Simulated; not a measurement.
# 2H-TaOS monolayer in a perpendicular field

What dipole does a perpendicular field induce in the 2H-TaOS monolayer? A positive field points along +c.

Main program and level: unnamed code; plane-wave DFT, PBE-D3(BJ), built-in PAW.

## (1) The structure

The cell holds 3 atoms: 1 S, 1 Ta and 1 O. Cell: a = 3.182 Å, b = 3.182 Å, c = 37.168 Å, α = 90.0°, β = 90.0°, γ = 120.0°. Vacuum lies along c.

## (2) Relaxing the slab

The starting cell is a guess, so the in-plane lattice and the atoms are relaxed first, with the slab cut off from its images along the normal.

Contents of input.yaml:

```yaml
crystal:
  lattice:
    - [3.18206, 0.0, 0.0]
    - [-1.59103, 2.7557447964, 0.0]
    - [0.0, 0.0, 37.1681768083]
  atoms:
    - { symbol: S, position: [0.3333333333, 0.6666666667, 0.4587257559] }
    - { symbol: Ta, position: [0.0, 0.0, 0.5082248511], spin: 1.0 }
    - { symbol: O, position: [0.3333333333, 0.6666666667, 0.5412742441] }
  periodic: [true, true, false]
magnetization:
  spin_polarized: true
kpoints:
  mp_grid: { grid: [12, 12, 1] }
hamiltonian:
  xc: pbe
  dispersion: d3bj
scf:
  occupations: { method: fermi_dirac, width: 0.05 }
  convergence: { dr2_threshold: 1.0e-09 }
relax:
  f_tol: 0.004
  max_steps: 90
  cell: {}
output:
  write_potential: true
  write_density: true
  volumetric_format: npy
```

On the command line:

```sh
dft run input.yaml --threads 2 --pin off --max-ram 3072MiB --backend cpu --events-out ev --progress --plain --runs-dir out
```

Numbers of over 12 decimals in the logs are rounded to 6 here.

Log:

```text
Warning: relax.cell: scf.convergence.dr2_threshold = 1e-9 eV is looser than the 1.75667431572e-10 eV advised for a relaxation that steers and ends on the stress (1e-10 eV for each atom of the cell: 3, times the square of relax.cell.stress_2d_tol = 0.05 N/m over 13.1 Å (the atoms' height at the walk's start and 5 Å past either face), 3.826e-2 GPa, over a crystal's default 0.05). What an SCF threshold leaves in a stress goes as its square root, and in the free energy as the threshold itself, and one threshold admits the most on a small cell: [figures from the program's tests cut] Set scf.convergence.dr2_threshold to 1.75667431572e-10 eV or tighter. [rest of the remark cut]
Engine: dft, x86_64-unknown-linux-gnu
Pseudopotentials: kind: paw
Pseudopotential: S, paw, valence charge 6, recommended cutoff 420 eV (normal), S.paw
Pseudopotential: Ta, paw, valence charge 13, recommended cutoff 420 eV (normal), Ta.paw
Pseudopotential: O, paw, valence charge 6, recommended cutoff 420 eV (normal), O.paw
Functional definition: PBE
  parameter kappa = 0.804
  parameter beta = 0.066725
  exchange = pbe_x(kappa = kappa, mu = beta*pi^2/3)
  correlation = pbe_c(beta = beta)
Crystal: 3 atoms, lattice volume = 325.926 Å³
Basis set: ecut = 420 eV, 6413 PW (Γ), exchange–correlation on 48×48×500 points (8 copies of the dense FFT grid, shifted against one another)
Bands: 17, of which v1, the nominal top of the filled ones, is band 13 counted from 1 (12 counted from 0)
Symmetry: 6 space group operations
Space group: P3m1 (ITA 156), of the structure as read, at distance tolerance 6.9e-5 Å
Magnetic group: BNS 156.49 (UNI 1279), of the structure as read, at distance tolerance 6.9e-5 Å
k-points: 19 of 144 (time reversal used)
Non-local potential: S, projectors of the file, l = 0: 2, l = 1: 2, l = 2: 2
Non-local potential: Ta, projectors of the file, l = 0: 3, l = 1: 2, l = 2: 2, l = 3: 1
Non-local potential: O, projectors of the file, l = 0: 2, l = 1: 2, l = 2: 1
PAW form: soft (Blöchl's): semilocal exchange-correlation on the pseudo side does not see the compensation charge
PAW one-centre angular grid: S, 110 points (default); XC on 64 Gauss nodes
PAW one-centre angular grid: Ta, 590 points (default); XC on 64 Gauss nodes
PAW one-centre angular grid: O, 110 points (default); XC on 64 Gauss nodes
Initial density: superposition of atomic densities (neutral atoms: chi_scale 0, normalization atom)
Starting moments: Σ|m| = 1 μB on 1 of 3 sites
Initial wavefunctions: pseudopotential atomic-orbital guess
Functional: x = pbe(κ = 0.804, μ = 0.219515), c = pbe(β = 0.066725)
SCF iter   1: F=—  HF=-11405.838777 eV  |F-HF|=—  |Δ(HF+E_count)|=         —  Δρ=2.21e-2 (↑2.21e-2 ↓2.04e-2)  dr2=7.64e0  dr2_m=3.53e-2  M=0.766 μB ∫|m|=0.808 μB  β_m=0.30  ethr=3.10e-3  ⟨swp⟩=14.5  Hψ=6040  notcnv=0
Mixer restart at iter 1: flushing history
preconditioner: auto → LDOS  [metal: Δε(μ)=0.070 eV  Ē_g=8.615 eV  σ=0.050 eV  W_gap=0.33  n_scr=20 (ndim 8)  ℏωp=8.0 eV  f_vac=0.813  D(μ)=1.68/eV (n_scr^D=10)]
spin=Collinear: LDOS preconditioning applied to the charge; magnetization (m = ρ↑ − ρ↓) channel mixes plain (no charge-response kernel on spin).
SCF iter   2: F=—  HF=-11404.751725 eV  |F-HF|=—  |Δ(HF+E_count)|=    1.09e0  Δρ=1.31e-2 (↑1.31e-2 ↓1.19e-2)  dr2=2.97e0  dr2_m=1.75e-2  M=0.772 μB ∫|m|=0.807 μB  β_m=0.51  ethr=3.10e-3  ⟨swp⟩=3.4  Hψ=1728  notcnv=0
SCF iter   3: F=—  HF=-11404.208540 eV  |F-HF|=—  |Δ(HF+E_count)|=   5.43e-1  Δρ=2.72e-3 (↑2.44e-3 ↓2.72e-3)  dr2=5.23e-2  dr2_m=2.33e-3  M=0.752 μB ∫|m|=0.776 μB  β_m=0.60  ethr=3.10e-3  ⟨swp⟩=4.2  Hψ=1614  notcnv=0
SCF iter   4: F=—  HF=-11404.225589 eV  |F-HF|=—  |Δ(HF+E_count)|=         —  Δρ=1.15e-3 (↑1.15e-3 ↓9.51e-4)  dr2=6.80e-3  dr2_m=1.54e-3  M=0.733 μB ∫|m|=0.746 μB  β_m=0.60  ethr=2.09e-4  ⟨swp⟩=3.7  Hψ=1872  notcnv=0
SCF iter   5: F=—  HF=-11404.227411 eV  |F-HF|=—  |Δ(HF+E_count)|=   1.82e-3  Δρ=4.99e-4 (↑4.79e-4 ↓4.99e-4)  dr2=9.06e-4  dr2_m=4.60e-4  M=0.734 μB ∫|m|=0.746 μB  β_m=0.80  ethr=2.72e-5  ⟨swp⟩=3.2  Hψ=1252  notcnv=0
SCF iter   6: F=—  HF=-11404.228478 eV  |F-HF|=—  |Δ(HF+E_count)|=   1.07e-3  Δρ=1.35e-4 (↑1.35e-4 ↓1.05e-4)  dr2=6.00e-5  dr2_m=2.40e-5  M=0.737 μB ∫|m|=0.748 μB  β_m=0.82  ethr=3.62e-6  ⟨swp⟩=3.4  Hψ=1364  notcnv=0
SCF iter   7: F=—  HF=-11404.228593 eV  |F-HF|=—  |Δ(HF+E_count)|=   1.16e-4  Δρ=4.45e-5 (↑3.52e-5 ↓4.45e-5)  dr2=1.01e-5  dr2_m=2.57e-6  M=0.738 μB ∫|m|=0.749 μB  β_m=0.84  ethr=2.40e-7  ⟨swp⟩=3.4  Hψ=1500  notcnv=0
SCF iter   8: F=—  HF=-11404.228619 eV  |F-HF|=—  |Δ(HF+E_count)|=   2.58e-5  Δρ=9.74e-6 (↑9.74e-6 ↓7.81e-6)  dr2=6.99e-7  dr2_m=1.48e-7  M=0.738 μB ∫|m|=0.749 μB  β_m=0.86  ethr=4.05e-8  ⟨swp⟩=3.2  Hψ=1266  notcnv=0
SCF iter   9: F=—  HF=-11404.228621 eV  |F-HF|=—  |Δ(HF+E_count)|=   1.83e-6  Δρ=4.11e-6 (↑3.43e-6 ↓4.11e-6)  dr2=3.86e-7  dr2_m=2.42e-8  M=0.739 μB ∫|m|=0.749 μB  β_m=0.75  ethr=2.80e-9  ⟨swp⟩=3.6  Hψ=1450  notcnv=0
SCF iter  10: F=—  HF=-11404.228621 eV  |F-HF|=—  |Δ(HF+E_count)|=   5.25e-8  Δρ=2.02e-6 (↑1.57e-6 ↓2.02e-6)  dr2=1.16e-8  dr2_m=7.99e-9  M=0.739 μB ∫|m|=0.749 μB  β_m=0.86  ethr=1.55e-9  ⟨swp⟩=2.5  Hψ=977  notcnv=0
SCF iter  11: F=—  HF=-11404.228621 eV  |F-HF|=—  |Δ(HF+E_count)|=   2.09e-7  Δρ=5.39e-7 (↑4.97e-7 ↓5.39e-7)  dr2=7.40e-10  dr2_m=6.49e-10  M=0.739 μB ∫|m|=0.750 μB  β_m=0.89  ethr=4.65e-11  ⟨swp⟩=3.8  Hψ=1599  notcnv=0
SCF iter  12: F=-11404.228621 eV  HF=-11404.228621 eV  |F-HF|=4.02e-9  |Δ(HF+E_count)|=   7.41e-9  Δρ=1.84e-7 (↑1.45e-7 ↓1.84e-7)  dr2=2.65e-10  dr2_m=4.48e-11  M=0.739 μB ∫|m|=0.750 μB  ethr=2.96e-12  ⟨swp⟩=9.4  Hψ=5432  notcnv=0
SCF 1 converged in 12 iterations: F = -11404.228621 eV  dr2 = 2.65e-10
  greatest PAW one-centre occupation: 0.999 electrons in one spin orbital (limit 2), on the Ta atom at site 1 (counted from 0), in its partial waves of l = 0
relax step   1: F+E_penalty+E_count = -11404.22862105 eV  Δ(F+E_penalty+E_count) = +0.000e0 eV  max|allowed force component| = 2.957e0 eV/Å  Δτ_max = 0.0000 Å  P = -7.258 N/m  Ω = 325.926 Å³  fix = [c, alpha, beta]  reactions: c -0.000 N/m  (12 SCF iters, accepted)
Crystal: 3 atoms, lattice volume = 323.775 Å³
Basis set: ecut = 420 eV, 6317 PW (Γ), exchange–correlation on 48×48×500 points (8 copies of the dense FFT grid, shifted against one another)
Initial density: handed on by an earlier stage of this run
Starting moments: Σ|m| = 1 μB on 1 of 3 sites; this step starts from the density that it was given
Initial wavefunctions: those handed on with the density
[...]
SCF iter   9: F=-11404.815973 eV  HF=-11404.815973 eV  |F-HF|=6.20e-9  |Δ(HF+E_count)|=   2.20e-8  Δρ=8.44e-8 (↑8.24e-8 ↓8.44e-8)  dr2=4.57e-11  dr2_m=7.77e-12  M=0.586 μB ∫|m|=0.594 μB  ethr=1.38e-12  ⟨swp⟩=9.1  Hψ=5459  notcnv=0
SCF 3 converged in 9 iterations: F = -11404.815973 eV  dr2 = 4.57e-11
relax step   3: F+E_penalty+E_count = -11404.81597309 eV  Δ(F+E_penalty+E_count) = -3.230e-2 eV  max|allowed force component| = 7.956e-2 eV/Å  Δτ_max = 0.0353 Å  P = +0.128 N/m  Ω = 315.614 Å³  energy of the carried Pulay correction = +2.712e-3 eV  fix = [c, alpha, beta]  reactions: c +0.000 N/m  (9 SCF iters, accepted)
[...]
relax step   4: F+E_penalty+E_count = -11404.81620719 eV  Δ(F+E_penalty+E_count) = -2.341e-4 eV  max|allowed force component| = 5.281e-3 eV/Å  Δτ_max = 0.0048 Å  P = +0.024 N/m  Ω = 316.274 Å³  energy of the carried Pulay correction = +2.535e-3 eV  fix = [c, alpha, beta]  reactions: c +0.000 N/m  (7 SCF iters, accepted)
[...]
relax step   5: F+E_penalty+E_count = -11404.81619305 eV  Δ(F+E_penalty+E_count) = +1.414e-5 eV  max|allowed force component| = 9.625e-4 eV/Å  Δτ_max = 0.0002 Å  P = -0.006 N/m  Ω = 316.333 Å³  energy of the carried Pulay correction = +2.520e-3 eV  fix = [c, alpha, beta]  reactions: c -0.000 N/m  (6 SCF iters, accepted)
[...]
relax step   6: F+E_penalty+E_count = -11404.81415479 eV  Δ(F+E_penalty+E_count) = +2.038e-3 eV  max|allowed force component| = 1.291e-3 eV/Å  Δτ_max = 0.0000 Å  P = -0.060 N/m  Ω = 316.333 Å³  fix = [c, alpha, beta]  reactions: c -0.000 N/m  stress off target by 5.97e-2 N/m on what of the cell is left free  SCF on the basis re-selected at this cell (its energy is not comparable with the rows above)  (6 SCF iters)
[...]
relax step   7: F+E_penalty+E_count = -11404.81420417 eV  Δ(F+E_penalty+E_count) = -4.938e-5 eV  max|allowed force component| = 5.601e-4 eV/Å  Δτ_max = 0.0002 Å  P = -0.002 N/m  Ω = 316.176 Å³  energy of the carried Pulay correction = +4.139e-5 eV  fix = [c, alpha, beta]  reactions: c -0.000 N/m  (6 SCF iters, accepted)
iter 1 solved again at ethr=3.31e-7 eV; its pass at ethr=3.10e-3 eV (dr2=8.27e-5 eV) is discarded
SCF iter   1: F=—  HF=-11404.814277 eV  |F-HF|=—  |Δ(HF+E_count)|=         —  Δρ=6.38e-7 (↑6.38e-7 ↓6.30e-7)  dr2=3.13e-9  dr2_m=4.99e-11  M=0.582 μB ∫|m|=0.590 μB  β_m=0.65  ethr=3.31e-7  ⟨swp⟩=6.7  Hψ=9711  notcnv=0
eigensolver tolerance schedule: the retry pair's looser diagonalisation over-reported the residual by 26404.08 of it (diagonalisation noise at an unbounded share of the residual, at the tolerance the schedule requests for it); recorded, not acted on — ethr = c·dr2/N_el stays at c = 1.0e-1
preconditioner: auto → LDOS  [metal: Δε(μ)=0.076 eV  Ē_g=10.330 eV  σ=0.050 eV  W_gap=0.36  n_scr=18 (ndim 8)  ℏωp=8.6 eV  f_vac=0.828  D(μ)=1.97/eV (n_scr^D=12)]
spin=Collinear: LDOS preconditioning applied to the charge; magnetization (m = ρ↑ − ρ↓) channel mixes plain (no charge-response kernel on spin).
SCF iter   2: F=—  HF=-11404.814162 eV  |F-HF|=—  |Δ(HF+E_count)|=   1.15e-4  Δρ=3.87e-7 (↑3.87e-7 ↓3.77e-7)  dr2=3.62e-9  dr2_m=1.57e-11  M=0.582 μB ∫|m|=0.590 μB  β_m=0.30  ethr=1.25e-11  ⟨swp⟩=6.8  Hψ=2832  notcnv=0
SCF iter   3: F=—  HF=-11404.814162 eV  |F-HF|=—  |Δ(HF+E_count)|=  7.59e-10  Δρ=2.93e-7 (↑2.93e-7 ↓2.83e-7)  dr2=7.47e-10  dr2_m=9.98e-12  M=0.582 μB ∫|m|=0.590 μB  β_m=0.65  ethr=1.25e-11  ⟨swp⟩=2.7  Hψ=860  notcnv=0
SCF iter   4: F=-11404.814162 eV  HF=-11404.814162 eV  |F-HF|=7.09e-10  |Δ(HF+E_count)|=   1.98e-9  Δρ=1.33e-7 (↑1.31e-7 ↓1.33e-7)  dr2=2.74e-10  dr2_m=2.46e-12  M=0.582 μB ∫|m|=0.590 μB  ethr=2.99e-12  ⟨swp⟩=13.1  Hψ=6020  notcnv=0
SCF 8 converged in 4 iterations: F = -11404.814162 eV  dr2 = 2.74e-10
relax step   8: F+E_penalty+E_count = -11404.81416201 eV  Δ(F+E_penalty+E_count) = +4.217e-5 eV  max|allowed force component| = 5.647e-4 eV/Å  Δτ_max = 0.0000 Å  P = -0.003 N/m  Ω = 316.176 Å³  fix = [c, alpha, beta]  reactions: c -0.000 N/m  stress off target by 2.82e-3 N/m on what of the cell is left free  SCF on the basis re-selected at this cell (its energy is not comparable with the rows above)  (4 SCF iters)
basis re-selected at this cell: Δ(F+E_penalty+E_count) = +4.217e-5 eV, ΔP = -0.001 N/m vs the last step (what re-selecting the basis moved, of the pressure what is left beyond the Pulay correction that the steps carried, after the strain that the cell walked since its last selection, with what the two solves' SCF thresholds leave and, on support functions, any second-order correction that the steps lacked; it is no m [...]
WARN: The output density's exchange-correlation potential varies sharply where the density is thin. Do not read a vacuum level from v_tot or v_xc, or from such a field of the output density. On a cell that repeats whose density bears no net charge and no dipole along the vacuum's axis use v_es (v_loc + v_h of the components); under efield.dipole_correction with no amplitude use v_es + v_field, which holds any externa [...]
SCF converged after 4 iterations
Magnetization: 0.5816 μB (12.7908 up, 12.2092 down)
Absolute magnetization: 0.5897 μB (∫|ρ↑−ρ↓|, with the PAW one-centre terms)
Spin contamination: 0.0019 ħ² per cell (⟨S²⟩ above its minimum at these occupations)
Per-site moments (μB) at R_I (Å): [(0.015862, 1.014418), (0.178807, 0.868070), (0.062060, 0.868070)]
Free energy (F): -11404.814162 eV
Harris-Foulkes:  -11404.814162 eV  (|F-HF|=7.09e-10)
Internal energy: -11404.798162 eV  (E = F + TS)
E sigma→0 (E₀):  -11404.806162 eV
Entropy (-TS):   -0.016000 eV (-5.333 meV/atom)
Fermi energy:    -5.768169 eV
--- Per-component energies (eV) ---
  E_band       = -603.772686
  E_kinetic    = 648.105668
  E_local      = -54659.241278  (includes V_loc(G=0)·N_el)
  E_nonlocal   = 90.734553
  E_hartree    = 26928.062471
  E_xc         = -389.636648
  E_vxc        = -385.966230  (∫ρ·V_xc dr)
  E_paw        = -9154.829760  (= ΣΔE_a)
  E_vpaw       = -153.534425  (= ΣTr[D̂ρ^β])
  E_aug_tail   = 0.002611  (compensation charges beyond the density's cutoff)
  E_ewald      = 25132.653759
  E_disp       = -0.649538  (pairwise vdW)
  E_smearing   = -0.016000  (= −TS)
  E_closure    = 0.000000  (closes the sum)
  Σ components = -11404.814162   (vs F -11404.814162, Δ=0.00e0)
--- Forces (eV/Å), atoms counted from 1 ---
  atom   1  S      0.00000000    -0.00000000    -0.00025848
  atom   2  Ta     0.00000000    -0.00000000     0.00056655
  atom   3  O      0.00000000    -0.00000000    -0.00030266
  max |Σ_I F_I| component: 5.41e-6 eV/Å
--- 2D stress c σ (N/m, compression-positive) ---
       -0.002816      -0.000000      -0.000000
        0.000000      -0.002816      -0.000000
       -0.000000      -0.000000      -0.000000
  P = ½ c Tr σ = -0.0028 N/m
--- Band table (eV; the first three rows and the last of 38) ---
  k-point 0 ↑: bands = [... 9 lower, -8.4721, -7.1166, -7.1166, -4.6546, -2.3446, -2.3446, -2.2462, -2.2043]
  k-point 1 ↑: bands = [... 9 lower, -8.4194, -7.4387, -7.2113, -4.7764, -2.5692, -2.4289, -2.4047, -1.9515]
  k-point 2 ↑: bands = [... 9 lower, -8.6112, -7.8943, -7.4035, -5.2704, -2.7872, -2.4997, -2.2644, -1.4381]
  k-point 18 ↓: bands = [... 9 lower, -10.2056, -9.3330, -7.9406, -5.4116, -3.0426, -1.3994, -0.3497, -0.2102]
  the weakly bound empty levels are not read free of the cell's end (no_gap_told)
--- Relaxed structure (6 steps of the walk, 6 accepted, 2 SCFs on fresh bases) ---
  F+E_penalty+E_count = -11404.81416201 eV   max|allowed force component| = 5.647e-4 eV/Å   (the final SCF, on the basis selected at the relaxed cell)
  cell:  # Å, volume = 316.1763 Å³
    - [3.134106, 0, 0]
    - [-1.567053, 2.714216, 0]
    - [0, 0, 37.1681768083]
  atoms:
    - { symbol: S, position: [0.333333, 0.666667, 0.463235] }
    - { symbol: Ta, position: [-2.3781285373539694e-19, -3.700743415524894e-17, 0.508041] }
    - { symbol: O, position: [0.333333, 0.666667, 0.536948] }
```

Elapsed: 2.6 min, on 2 threads of Intel Xeon at 2.70GHz, shared host; peak memory 0.67 GiB; 4.8 min of CPU time.

The steps of the relaxation:

```csv
step,energy less that of the first step (eV),largest force component (eV/Å),volume (Å³)
1,0.0000,2.9568,325.93
2,-0.5551,0.8266,323.77
3,-0.5874,0.0796,315.61
4,-0.5876,0.0053,316.27
5,-0.5876,0.0010,316.33
6*,-0.5855,0.0013,316.33
7,-0.5856,0.0006,316.18
8*,-0.5855,0.0006,316.18
```

Relaxation steps marked * repeat the geometry before them on a plane-wave basis chosen anew for their cell, so energy and pressure can jump there.

Forces are held to the 6 operations that the run works with; a distortion that breaks them can't arise in this run.

```csv
cell as run,before,after,change
a (Å),3.182,3.134,-1.5 %
b (Å),3.182,3.134,-1.5 %
```

The atoms that moved most (Å, along periodic axes as changes of fractional coordinates times the final cell, across vacuum about the mean position):

```csv
atom,dx,dy,dz,length
S1,0.000,0.000,0.168,0.168
O3,0.000,0.000,-0.161,0.161
Ta2,0.000,0.000,-0.007,0.007
```

Final coordinates:

```
S Ta O
1.0
     3.13411    0.00000    0.00000
    -1.56705    2.71422    0.00000
     0.00000    0.00000   37.16818
S Ta O
1 1 1
Direct
  0.33333 0.66667 0.46324
  0.00000 0.00000 0.50804
  0.33333 0.66667 0.53695
```

This step gave:

* energy at zero smearing: -11404.8062 eV
* total moment: 0.5816 μB
* site moments: 0.01586, 0.1788, 0.06206 μB

Site moment by atom:

```csv
atom,site moment (μB)
S1,0.016
Ta2,0.179
O3,0.062
```

The lattice constant a goes from 3.182 to 3.134 Å.

[end of part 1 of 2]

[Logs are printed without paths, hosts, clocks, repeated set-up lines and the standing remarks that a program may print on its own settings, such as how far it seeks lower states.]

[Hosts, paths, dates, database ids (printed as entryN), source tags and the programs' standing remarks are cut or masked in the printed files.]

[Maps of the electrostatic potential energy from the program leave out the sawtooth potential of an applied field or a dipole correction, so their vacuum need not be flat; planar profiles and work functions include it.]
